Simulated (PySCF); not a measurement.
Gas-phase reaction: TaCl₃NH + TaCl₅ + NH₃ = 2 TaCl₄NH₂

Method: PySCF energies plus ideal-gas RRHO corrections (1 bar). † marks an energy on the PBE0/def2-TZVP geometry and frequencies; other levels use their own. MP2 freezes the core. All species are closed-shell singlets. Ta: scalar-relativistic def2 core potential, no spin-orbit coupling. TaCl₃NH, TaCl₄NH₂: computed as isolated molecules; such fragments, hydroxides, amides, oligomers or adducts are transient or little studied in the gas. MP2 isn't extrapolated to the basis-set limit; its ΔH°(298 K) is -80.0 kJ in def2-SVP and -82.4 kJ in def2-TZVPP. The harmonic model lacks anharmonicity and excited electronic states, which grow with temperature; levels with a mode under 35 cm⁻¹ are left out. Soft modes under 120 cm⁻¹ make the harmonic entropy rough for TaCl₃NH, TaCl₅, TaCl₄NH₂.

```tsv
level	ΔE electronic, kJ	ΔH°(298 K), kJ	ΔS°(298 K), J/K	ΔG°(800 K), kJ
BLYP/def2-TZVP†	-82	-76	-144	36
HF/def2-TZVP†	-106	-100	-144	11
M06-2X/def2-TZVP†	-126	-120	-144	-8
MP2/def2-SVP†	-86	-80	-144	31
MP2/def2-TZVPP†	-88	-82	-144	29
PBE/def2-SVP	-119	-114	-140	-6
PBE/def2-TZVP†	-101	-95	-144	16
PBE0/def2-QZVP†	-108	-102	-144	9
PBE0/def2-TZVP	-109	-103	-144	8
LDA/def2-TZVP†	-152	-146	-144	-35
```
ΔH° is lowest at LDA/def2-TZVP† and highest at BLYP/def2-TZVP†. No reference value is set beside these.
